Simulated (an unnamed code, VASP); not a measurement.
# SbTeCl (1T-SbTeCl bilayer, AA): VASP beside the unnamed code, part 2 of 2

Aim: how closely do two programs agree when they are given the same cell, functional and k mesh? Of the first pair: The structure shown is the start of the unnamed-code relaxation below; VASP solves that cell, so the two are compared at the walk's first step.

VASP 6.6.1 and the unnamed code.

So far: Set-up; the unnamed code: relaxation, PBE with D3(BJ); VASP: single point, PBE with D3(BJ), start cell, pair 1.

**4. Differences**

Known differences besides the potentials themselves: the unnamed code cuts the interaction across the vacuum, VASP repeats the sheet with a dipole correction (LDIPOL); the data sets hold 76 valence electrons in the unnamed code (on its default PAW (the set named soft_2) files) and 36 in VASP; the cutoff is 420 eV in the unnamed code and 400 eV in VASP. Total energies have different zeros and are not compared.

Forces (eV/Å; atoms numbered as in POSCAR):

```
atom       unnamed x, y, z          VASP x, y, z
 Cl1  0.000, 0.000, -1.833  0.000, 0.000, -1.808
 Cl2  0.000, 0.000, -1.805  0.000, 0.000, -1.779
 Sb3   0.000, 0.000, 1.104   0.000, 0.000, 1.042
 Sb4   0.000, 0.000, 1.007   0.000, 0.000, 0.946
 Te5   0.000, 0.000, 0.794   0.000, 0.000, 0.830
 Te6   0.000, 0.000, 0.734   0.000, 0.000, 0.769
```

The forces differ by 25 meV/Å r.m.s., which is 3.4 % of the r.m.s. force of 0.734 eV/Å (both taken over all components). Where the cell holds vacuum, a pressure given here is an average over it and none of the material.

**5. The unnamed code: relaxation, PBE with D3(BJ)**

This run makes the geometry at which the two programs are then compared.

The structure compared here is the end of the unnamed-code relaxation.

This is the run of step 2 again, met here at its other cell.

**6. VASP: single point, PBE with D3(BJ), relaxed cell, pair 2**

The same cell, functional, mesh and smearing now go to VASP, with its own data sets.

INCAR

```
SYSTEM = SbTeCl
PREC = Accurate
ENCUT = 400
EDIFF = 1E-06
NELM = 120
ISMEAR = -1
SIGMA = 0.05
LREAL = .FALSE.
ALGO = Normal
GGA = PE
IVDW = 12
NBANDS = 24
LORBIT = 11
LWAVE = .FALSE.
LCHARG = .FALSE.
ISIF = 2
LDIPOL = .TRUE.
IDIPOL = 3
DIPOL = 0.5 0.5 0.273
LVHAR = .TRUE.
LASPH = .TRUE.
GGA_COMPAT = .FALSE.
EFERMI = MIDGAP
NELMDL = -8
KPAR = 2
```

POSCAR

```
SbTeCl
1.0
    4.1429482037      0.0000000000      0.0000000000
   -2.0714741019      3.5878983910      0.0000000000
    0.0000000000      0.0000000000     41.7157409430
Cl Sb Te
2 2 2
Direct
    0.6666666667      0.3333333333      0.1582566530
    0.6666666667      0.3333333333      0.3090471421
    0.0000000000      0.0000000000      0.1966260190
    0.0000000000      0.0000000000      0.3472520941
    0.3333333333      0.6666666667      0.2385546316
    0.3333333333      0.6666666667      0.3891633732
```

KPOINTS

```
Automatic mesh
0
Gamma
9 9 1
0 0 0
```

PAW data sets: Cl, Sb and Te (PBE family, release 64).

Launch:

```sh
> mpirun -np 2 vasp_std
```

Numbers of over 12 decimals in the logs are rounded to 6 here.

The program printed:

```text
[... set-up lines as in an earlier step ...]
 entering main loop
       N       E                     dE             d eps       ncg     rms          rms(c)
DAV:   1     0.272097630710E+03    0.27210E+03   -0.93749E+03   584   0.844E+02
DAV:   2     0.274823438969E+02   -0.24462E+03   -0.23865E+03   904   0.171E+02
DAV:   3    -0.197168243004E+02   -0.47199E+02   -0.46640E+02   752   0.844E+01
DAV:   4    -0.216045581938E+02   -0.18877E+01   -0.18782E+01   688   0.217E+01
[...]
DAV:  25    -0.209196479965E+02   -0.23731E-05   -0.86266E-08   384   0.100E-03    0.398E-04
DAV:  26    -0.209196496459E+02   -0.16495E-05   -0.43513E-08   336   0.822E-04    0.502E-04
DAV:  27    -0.209196504174E+02   -0.77145E-06   -0.24522E-08   352   0.528E-04
   1 F= -.22634365E+02 E0= -.22634286E+02  d E =-.158087E-03
```

From OUTCAR (step 6):

```text
 Edisp (eV)   -1.71471

  Total      -0.12326    -0.12326    -0.00719     0.00000    -0.00000     0.00000
  in kB      -0.31848    -0.31848    -0.01857     0.00000    -0.00000     0.00000
  external pressure =       -0.22 kB  Pullay stress =        0.00 kB

 POSITION                                       TOTAL-FORCE (eV/Angst)
 -----------------------------------------------------------------------------------
      2.07147      1.19597      6.60179         0.000000     -0.000000      0.024975
      2.07147      1.19597     12.89213        -0.000000     -0.000000      0.023239
      0.00000      0.00000      8.20240        -0.000000     -0.000000     -0.055343
      0.00000      0.00000     14.48588         0.000000     -0.000000     -0.050518
     -0.00000      2.39193      9.95148        -0.000000      0.000000      0.029875
     -0.00000      2.39193     16.23424         0.000000      0.000000      0.027772
 -----------------------------------------------------------------------------------
    total drift:                                0.000000     -0.000000     -0.000190

  FREE ENERGIE OF THE ION-ELECTRON SYSTEM (eV)
  ---------------------------------------------------
  free  energy   TOTEN  =       -22.6343650189 eV

  energy  without entropy=      -22.6342069320  energy(sigma->0) =      -22.63428598

[... 1 part as in an earlier step ...]

[... 2 further parts left out ...]
[key lines of the parts left out:]
E-fermi :  -2.2109
```

**7. Comparison**

What differs besides the data sets and the points named for the pairs above, as far as they apply: the data sets hold 76 valence electrons in the unnamed code (on its default PAW (the set named soft_2) files) and 36 in VASP. Total energies have different zeros and are not compared.

Compared:

```
              quantity  unnamed  VASP  difference
gap on the k mesh (eV)   0.603  0.582      +0.021
```

Forces (eV/Å; atoms numbered as in POSCAR):

```
atom       unnamed x, y, z          VASP x, y, z
 Cl1   0.000, 0.000, 0.001   0.000, 0.000, 0.025
 Cl2   0.000, 0.000, 0.002   0.000, 0.000, 0.023
 Sb3  0.000, 0.000, -0.001  0.000, 0.000, -0.055
 Sb4   0.000, 0.000, 0.000  0.000, 0.000, -0.051
 Te5  0.000, 0.000, -0.001   0.000, 0.000, 0.030
 Te6  0.000, 0.000, -0.001   0.000, 0.000, 0.028
```

The forces differ by 22 meV/Å r.m.s., where the r.m.s. force is 0.001 eV/Å in the unnamed code and 0.022 eV/Å in VASP: the atoms lie near their places of rest in the unnamed code, so a percentage would say little (all taken over all components). A gap on the mesh is an upper bound, since the band edges may lie between its points. Where the cell holds vacuum, a pressure given here is an average over it and none of the material.

**8. Summary of results**

```
r.m.s. force difference (single point, PBE with D3(BJ), start cell, pair 1)   : 3.4 % of the r.m.s. force
r.m.s. force difference (single point, PBE with D3(BJ), relaxed cell, pair 2) : 22 meV/Å
```

In words: The r.m.s. force difference is 22 meV/Å (single point, PBE with D3(BJ), relaxed cell, pair 2), beyond the 12 meV/Å picked in this series as the mark of a large difference. The data sets hold unlike numbers of valence electrons (76 in the unnamed code and 36 in VASP), so part of the differences may come from the potentials. What causes the difference of the single point, PBE with D3(BJ), start cell, pair 1 pair stays open here. What causes the difference of the single point, PBE with D3(BJ), relaxed cell, pair 2 pair stays open here. How closely two codes agree says nothing of how well the functional describes the real material.

[Lines on the potential files, build, host, timing and source positions are cut from VASP's logs without a mark.]

[Logs are printed without paths, hosts, clocks, repeated set-up lines and the standing remarks that a program may print on its own settings, such as how far it seeks lower states.]

[Hosts, paths, dates, database ids (printed as entryN), source tags and the programs' standing remarks are cut or masked in the printed files.]

[VASP runs that did not converge can be left out without a line of their own.]
